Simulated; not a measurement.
Output of a run (abridged):

```
WARN basis.ecutwfc = 420 eV, the default
WARN dft: RAYON_NUM_THREADS=1 ignored (pool sized by the plan → 1); use --threads N
Pseudopotentials: kind: paw
Pseudopotential: In, paw, valence charge 13
Pseudopotential: Bi, paw, valence charge 15
Pseudopotential: O, paw, valence charge 6
Crystal: 15 atoms, lattice volume = 453.307 Å³
Basis set: ecut = 420 eV, 8905 PW (Γ), exchange–correlation on 54×80×288 points (8 copies of the dense FFT grid, shifted against one another)
Bands: 84, of which v1, the nominal top of the filled ones, is band 69 counted from 1 (68 counted from 0)
Symmetry: 4 space group operations
Space group: Pmm2 (ITA 25), of the structure as read, at distance tolerance 7.7e-5 Å
k-points: 9 of 20
Initial density: superposition of atomic densities (neutral atoms: chi_scale 0, normalization atom), corrected by the library's trained network
Initial wavefunctions: pseudopotential atomic-orbital guess
Eigensolver: davidson
Functional: x = pbe(κ = 0.804, μ = 0.2195149727645171), c = pbe(β = 0.06672455060314922)
SCF iter   1: F=—  HF=-59072.825852 eV  |F-HF|=—  |Δ(HF+E_count)|=         —  Δρ=1.64e-2  dr2=6.54e0  ethr=1.77e-3  p=0.585 e·Å  D=2.34e-1 V/Å  ΔV_dip=-4.91 eV  dr2_dipole=3.59e0  V_vac-E_F(+/−)=3.61/8.53 eV  ⟨swp⟩=8.3  Hψ=3559  notcnv=0  defer=18
all-band conjugate gradients solve this SCF's bands
efield: sawtooth ramp at fractional position 0.9500 (placed from the atoms, in the widest stretch of the axis that holds none …
preconditioner: auto → LDOS
SCF iter   2: F=—  HF=-59072.624694 eV  |F-HF|=—  |Δ(HF+E_count)|=   2.01e-1  S|Δr|=    0.00e0  Δρ=1.60e-2  dr2=5.04e0  ethr=1.77e-3  p=0.518 e·Å  D=2.07e-1 V/Å  ΔV_dip=-4.35 eV  dr2_dipole=2.81e0  V_vac-E_F(+/−)=4.25/8.60 eV  ⟨swp⟩=2.2  Hψ=951  [...]
   [... lines left out ...]
SCF iter  15: F=—  HF=-59072.600226 eV  |F-HF|=—  |Δ(HF+E_count)|=   2.35e-7  S|Δr|=    0.00e0  Δρ=4.59e-6  dr2=1.54e-7  ethr=7.25e-11  p=0.540 e·Å  D=2.15e-1 V/Å  ΔV_dip=-4.53 eV  dr2_dipole=3.45e-8  V_vac-E_F(+/−)=4.10/8.63 eV  ⟨swp⟩=17.1  Hψ=3767  notcnv=0
SCF iter  16: F=-59072.600226 eV  HF=-59072.600226 eV  |F-HF|=5.65e-8  |Δ(HF+E_count)|=   6.19e-8  S|Δr|=    0.00e0  Δρ=2.42e-6  dr2=2.94e-8  ethr=7.25e-11  p=0.540 e·Å  D=2.15e-1 V/Å  ΔV_dip=-4.53 eV  dr2_dipole=2.67e-10  V_vac-E_F(+/−)=4.10/8.63 [...]
WARN: efield: at this solve's end the planar-averaged density reaches 2.21e-5 e/Å³ inside the ramp window [0.9025, 0.0975] (bound 1e-5 e/Å³) …
SCF 1 converged in 16 iterations: F = -59072.600226 eV  dr2 = 2.94e-8
SCF converged after 16 iterations
Stability not checked (fill_not_monotonic)
Free energy (F): -59072.600226 eV
Harris-Foulkes:  -59072.600226 eV  (|F-HF|=5.65e-8)
Internal energy: -59072.587643 eV  (E = F + TS)
E sigma→0 (E₀):  -59072.596032 eV
Entropy (-TS):   -0.012583 eV (-0.839 meV/atom)
Fermi energy:    1.474957 eV
Step filling:    the computed levels leave a gap of 0.0034 eV = 0.0 smearing widths
Dipole field:    D = 0.215428 V/Å  (p = 0.539675 e·Å, saw-weighted, corrected)
Work function:   Φ+ = 4.0956 eV   Φ− = 8.6272 eV
Levels:          The Fermi level and band energies are counted from a zero that moves with the ramp; work functions are not
Vacuum region:   at the solve's end the planar-averaged density reaches 2.21e-5 e/Å³ inside the ramp window [0.9025, 0.0975] (bound 1e-5 e/Å³)
--- Per-component energies (eV) ---
  E_band       = -1435.679125
  E_kinetic    = 3230.252812
  E_local      = -110954.528618  (includes V_loc(G=0)·N_el)
  E_nonlocal   = 3245.087582
  E_hartree    = 53374.941565
  E_xc         = -1765.609369
  E_vxc        = -1580.892870  (∫ρ·V_xc dr)
  E_paw        = -45893.202196  (= ΣΔE_a)
  E_vpaw       = -2115.637293  (= ΣTr[D̂ρ^β])
  E_aug_tail   = 0.020011  (compensation charges beyond the density's cutoff)
  E_efield     = 0.058130  (sawtooth field / dipole correction)
  E_vefield    = -9.884211  (∫n·V_field dr)
  E_ewald      = 39690.392439
  E_smearing   = -0.012583  (= −TS)
  E_closure    = -0.000000  (closes the sum)
  Σ components = -59072.600226   (vs F -59072.600226, Δ=0.00e0)
--- Forces (eV/Å), atoms counted from 1 ---
  atom   1  In     0.00000000     0.00000000    -2.60142821
  atom   2  In     0.00000000     0.00000000    -0.36211196
   [... lines left out ...]
  atom  11  O      0.00000000    -0.65733911     0.35556111
  atom  12  O      0.00000000     0.00000000     0.45538457
  atom  13  O      0.00000000    -0.67007411     0.67970464
  atom  14  O      0.00000000     0.67007411     0.67970464
  atom  15  O      0.00000000     0.00000000     0.92944677
  max |Σ_I F_I| component: 8.15e-6 eV/Å
--- Band table (eV; the first three rows and the last of 9) ---
  k-point 0: bands = ["-22.3589", "-22.3353", "-22.3350", "-22.3260", "-22.3084", "-22.2023", "-22.1845", "-22.1242", "-22.0956", "-22.0759", "-21.4162", "-21.3971", "-21.3875", "-21.3584", "-21.3541", "-18.5030", "-18.0346", "-17.3169", "-17.2608", [...]
  k-point 1: bands = ["-22.3548", "-22.3337", "-22.3321", "-22.3258", "-22.3084", "-22.1960", "-22.1860", "-22.1239", "-22.0949", "-22.0759", "-21.4130", "-21.3974", "-21.3845", "-21.3581", "-21.3541", "-18.4621", "-17.9954", "-17.3718", "-17.2681", [...]
  k-point 2: bands = ["-22.3515", "-22.3325", "-22.3282", "-22.3256", "-22.3084", "-22.1898", "-22.1875", "-22.1236", "-22.0940", "-22.0759", "-21.4103", "-21.3978", "-21.3811", "-21.3579", "-21.3541", "-18.4241", "-17.9313", "-17.4236", "-17.2680", [...]
  k-point 8: bands = ["-22.3570", "-22.3389", "-22.3302", "-22.3247", "-22.3050", "-22.1882", "-22.1822", "-22.1463", "-22.0969", "-22.0529", "-21.4057", "-21.3907", "-21.3880", "-21.3818", "-21.3419", "-17.5280", "-17.4770", "-17.3161", "-16.8945", [...]
```

The structure:

```
CELL_PARAMETERS angstrom
      3.90379     0.00000     0.00000
      0.00000     5.52079     0.00000
      0.00000     0.00000    21.03320
ATOMIC_POSITIONS crystal
  In 0.50000 0.96983 0.39969
  In 0.50000 0.46983 0.53344
  In 0.50000 0.96983 0.66719
  Bi 0.00000 0.46983 0.39969
  Bi 0.00000 0.96983 0.53344
  Bi 0.00000 0.46983 0.66719
  O  0.50000 0.21983 0.33281
  O  0.50000 0.71983 0.33281
  O  0.00000 0.96983 0.39969
  O  0.50000 0.71983 0.46656
  O  0.50000 0.21983 0.46656
  O  0.00000 0.46983 0.53344
  O  0.50000 0.21983 0.60032
  O  0.50000 0.71983 0.60032
  O  0.00000 0.96983 0.66719
```

Question: What input produced this log?

Answer: Other spellings and defaults could give the same log, and not every line can be read from it. The input that was run (DFT, PBE, plane waves, default PAW files):

Input for the program:
```yaml
crystal:
  lattice:
    - [3.903786, 0.000000, 0.000000]
    - [0.000000, 5.520787, 0.000000]
    - [0.000000, 0.000000, 21.033200]
  atoms:
    - { symbol: In, position_ang: [1.951893, 5.354236, 8.406697] }
    - { symbol: In, position_ang: [1.951893, 2.593842, 11.219908] }
    - { symbol: In, position_ang: [1.951893, 5.354236, 14.033204] }
    - { symbol: Bi, position_ang: [0.000000, 2.593842, 8.406697] }
    - { symbol: Bi, position_ang: [0.000000, 5.354236, 11.219908] }
    - { symbol: Bi, position_ang: [0.000000, 2.593842, 14.033204] }
    - { symbol: O, position_ang: [1.951893, 1.213646, 6.999996] }
    - { symbol: O, position_ang: [1.951893, 3.974039, 6.999996] }
    - { symbol: O, position_ang: [0.000000, 5.354236, 8.406697] }
    - { symbol: O, position_ang: [1.951893, 3.974039, 9.813292] }
    - { symbol: O, position_ang: [1.951893, 1.213646, 9.813292] }
    - { symbol: O, position_ang: [0.000000, 2.593842, 11.219908] }
    - { symbol: O, position_ang: [1.951893, 1.213646, 12.626609] }
    - { symbol: O, position_ang: [1.951893, 3.974039, 12.626609] }
    - { symbol: O, position_ang: [0.000000, 5.354236, 14.033204] }
kpoints:
  mp_grid: { grid: [5, 4, 1] }
hamiltonian:
  xc: pbe
  pseudopotentials: { kind: paw }
efield:
  axis: 3
  dipole_correction: true
scf:
  occupations: { method: cold, width: 0.1 }
output:
  forces: true
  eigenvalues: true
```

The starting cell was generated: these elements placed on a structure prototype, without a prior relaxation; it need not be a known phase or ordering of this composition. The slab is cut from that crystal, and its faces are unrelaxed. Its lattice was rescaled in the plane by a random factor within 2.5 % of one. Spin-orbit coupling is off. Spin polarisation is off, though cut faces can carry moments; the slab shows no gap. Forces in this geometry exceed 1 eV/Å.

The program is an electronic-structure code.
